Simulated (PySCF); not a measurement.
Gas-phase reaction: HCN + 6 H → NH₃ + CH₄

Energies from PySCF, thermal terms from the rigid-rotor harmonic-oscillator model, ideal gas at 1 bar. The comparison is the NASA 1993 polynomial table, which mixes measured and estimated data. † marks an energy on the PBE0/def2-TZVP geometry and frequencies; other levels use their own. MP2 and CCSD(T) freeze the core. 6-31G* has spherical d functions here. Open shells (unrestricted): H (multiplicity 2); the rest are closed-shell singlets. B3LYP is the form with VWN-RPA correlation. For this reaction the table lies outside the span of B3LYP, CCSD(T), M06-2X, MP2, PBE0, r2SCAN, ωB97M-V, ωB97X-V in their largest bases here; which side is off was not settled. MP2 isn't extrapolated to the basis-set limit; its ΔH°(298 K) is -1397.7 kJ in def2-SVP and -1473.5 kJ in def2-TZVPP. CCSD(T) isn't extrapolated to the basis-set limit; its ΔH°(298 K) is -1465.8 kJ in def2-SVP and -1537.6 kJ in def2-TZVPP. The harmonic model lacks anharmonicity and excited electronic states, which grow with temperature; levels with a mode under 35 cm⁻¹ are left out.

```tsv
level	ΔH°(298 K), kJ	minus table	ΔG°(600 K), kJ
table	-1563.5	-	-1246.9
B3LYP/6-31G*	-1548.1	15.4	-1231.3
CCSD(T)/def2-TZVPP†	-1537.6	25.9	-1221.0
HF/6-31G*	-1202.7	360.8	-885.9
M06-2X/def2-TZVP†	-1533.4	30.1	-1216.8
MP2/def2-SVP†	-1397.7	165.8	-1081.1
PBE/def2-SVP	-1491.1	72.4	-1174.7
PBE/def2-TZVP†	-1506.3	57.2	-1189.7
PBE0/def2-QZVP†	-1541.1	22.4	-1224.5
PBE0/def2-TZVP	-1530.0	33.5	-1213.4
LDA/def2-TZVP†	-1684.9	-121.4	-1368.3
ωB97M-V/def2-TZVP†	-1547.1	16.4	-1230.6
```
